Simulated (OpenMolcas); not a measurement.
An OpenMolcas run on [Cu2(μ-Br)2(Cl)4]2-, a planar model complex in vacuum (2 bridging Br, bridge angle 106°, metal-metal distance 4.02 Å, Cu–Br 2.52 Å; typed geometry, not optimised). The input up to the step in question (lines that open with * are notes):

```
&GATEWAY
Coord
8
Angstrom
Cu    -2.008570     0.000000     0.000000
Cu     2.008570     0.000000     0.000000
Br     0.000000     1.513560     0.000000
Br     0.000000    -1.513560     0.000000
Cl    -3.656130     1.647560     0.000000
Cl    -3.656130    -1.647560     0.000000
Cl     3.656130     1.647560     0.000000
Cl     3.656130    -1.647560     0.000000
Basis = Cu.ANO-RCC-VDZP, Br.ANO-RCC-VDZ, Cl.ANO-RCC-VDZP
Group = NoSym
NoMove
RICD
&SEWARD
* start.h5: active orbitals start as Cu1 3d, Cu2 3d, inactive ones as the lowest guess orbitals orthogonal to them
&RASSCF
FileOrb = start.h5
Spin = 3
NActEl = 18 0 0
Inactive = 90
RAS2 = 10
CIRoot = 25 25 1
Iter = 200 100
OrbListing = nothing
PrWf = 0.1
>> COPY $Project.JobIph JOBCAS2
* open.h5: natural orbitals of that run's lowest root; the 2 singly occupied ones are active
&RASSCF
FileOrb = open.h5
Spin = 3
NActEl = 2 0 0
Inactive = 98
RAS2 = 2
CIRoot = 1 1 1
Iter = 200 100
OrbListing = nothing
PrWf = 0.1
Thrs = 1.0e-9 1.0e-5 1.0e-5
>> COPY $Project.JobIph JOBCAS3
>> COPY JOBCAS3 $Project.JobIph
&CASPT2
IPEA = 0.0
Imaginary = 0.1
Frozen = 48
MaxIter = 60
PrWf = 0.3
Output = brief
Convergence = 1.0e-8
>> COPY $Project.JobMix JOBPT4
>> COPY JOBCAS3 $Project.JobIph
&CASPT2
IPEA = 0.25
Imaginary = 0.1
Frozen = 48
MaxIter = 60
PrWf = 0.3
Output = brief
Convergence = 1.0e-8
>> COPY $Project.JobMix JOBPT5
>> COPY JOBCAS3 $Project.JobIph
&MCPDFT
Func = T:PBE
&RASSCF
FileOrb = cas3.h5
Spin = 1
NActEl = 2 0 0
Inactive = 98
RAS2 = 2
CIRoot = 1 1 1
Iter = 200 100
OrbListing = nothing
PrWf = 0.1
Thrs = 1.0e-9 1.0e-5 1.0e-5
>> COPY $Project.JobIph JOBCAS7
>> COPY JOBCAS7 $Project.JobIph
&CASPT2
IPEA = 0.0
Imaginary = 0.1
Frozen = 48
MaxIter = 60
PrWf = 0.3
Output = brief
Convergence = 1.0e-8
>> COPY $Project.JobMix JOBPT8
>> COPY JOBCAS7 $Project.JobIph
&CASPT2
IPEA = 0.25
Imaginary = 0.1
Frozen = 48
MaxIter = 60
PrWf = 0.3
Output = brief
Convergence = 1.0e-8
```

The trimmed output of the last CASPT2 step:

```
--- Start Module: caspt2 ---

                                              &CASPT2

 ###    WARNING: User changed nr of frozen orbitals.                         ###

   Wave function specifications:
      -----------------------------

      Number of closed shell electrons         100
      Number of electrons in active shells       2
      Max number of holes in RAS1 space          0
      Max number of electrons in RAS3 space      0
      Number of inactive orbitals               50
      Number of active orbitals                  2
      Number of secondary orbitals              84
      Spin quantum number                      0.0
      State symmetry                             1
      Number of CSFs                             3
      Number of CASSCF root(s) available         1
      CASPT2 state passed to geometry opt.       1
      This is a CASSCF or RASSCF reference function

   Orbital specifications:
      -----------------------

      Symmetry species                           1
                                                 a
      Frozen orbitals                           48
      Inactive orbitals                         50
      Active orbitals                            2
      Secondary orbitals                        84
      Deleted orbitals                           0
      Number of basis functions                184

   CASPT2 specifications:
      ----------------------

      Type of calculation                        SS-CASPT2
      Fock operator                              state-specific
      IPEA shift                                 0.25
      Real shift                                 0.00
      Imaginary shift                            0.10
      The input orbitals will be transformed to quasi-canonical

--------------------------------------------------------------------------------

CASPT2 computation for group   1

 Multi-State initialization phase begins for group   1
--------------------------------------------------------------------------------
 Compute H0 matrices for state    1
--------------------------------------------------------------------------------

  CASPT2 EQUATION SOLUTION
--------------------------------------------------------------------------------

  Total nr of CASPT2 parameters:
   Before reduction:    10001618
   After  reduction:     9969613

 Variance of |WF0>:      11.7191162835

 The contributions to the second order correlation energy in atomic units.
-----------------------------------------------------------------------------------------------------------------------------
  IT.      VJTU        VJTI        ATVX        AIVX        VJAI        BVAT        BJAT        BJAI        TOTAL       RNORM
-----------------------------------------------------------------------------------------------------------------------------
   1     0.000000   -0.000052    0.000000   -0.017793   -0.090704   -0.000029   -0.168602   -1.595958   -1.873139    0.008904
   2     0.000000   -0.000056    0.000000   -0.018083   -0.090800   -0.000030   -0.168743   -1.596141   -1.873854    0.004576
   3     0.000000   -0.000057    0.000000   -0.018174   -0.090851   -0.000029   -0.168746   -1.596167   -1.874025    0.000989
   4     0.000000   -0.000057    0.000000   -0.018152   -0.090816   -0.000029   -0.168704   -1.596111   -1.873870    0.000216
   5     0.000000   -0.000056    0.000000   -0.018151   -0.090813   -0.000029   -0.168704   -1.596110   -1.873864    0.000060
   6     0.000000   -0.000056    0.000000   -0.018152   -0.090814   -0.000029   -0.168707   -1.596113   -1.873871    0.000022
   7     0.000000   -0.000056    0.000000   -0.018152   -0.090815   -0.000029   -0.168707   -1.596113   -1.873872    0.000006
   8     0.000000   -0.000056    0.000000   -0.018152   -0.090814   -0.000029   -0.168707   -1.596113   -1.873871    0.000001
   9     0.000000   -0.000056    0.000000   -0.018152   -0.090814   -0.000029   -0.168707   -1.596113   -1.873871    0.000001
  10     0.000000   -0.000056    0.000000   -0.018152   -0.090814   -0.000029   -0.168707   -1.596113   -1.873871    0.000000
  11     0.000000   -0.000056    0.000000   -0.018152   -0.090814   -0.000029   -0.168707   -1.596113   -1.873871    0.000000
-----------------------------------------------------------------------------------------------------------------------------

  FINAL CASPT2 RESULT:

      Reference energy:      -10359.0084651488
      E2 (Non-variational):      -1.8738713014
      Shift correction:          -0.0019353161
      E2 (Variational):          -1.8758066175
      Total energy:          -10360.8842717663
      Residual norm:              0.0000000080
      Reference weight:           0.67068

      Contributions to the CASPT2 correlation energy
      Active & Virtual Only:         -0.0000292395
      One Inactive Excited:          -0.1868584067
      Two Inactive Excited:          -1.6869836552

  Total CASPT2 energies:
::    CASPT2 Root  1     Total energy: -10360.88427177

--- Stop Module: caspt2 /rc=_RC_ALL_IS_WELL_ ---
```
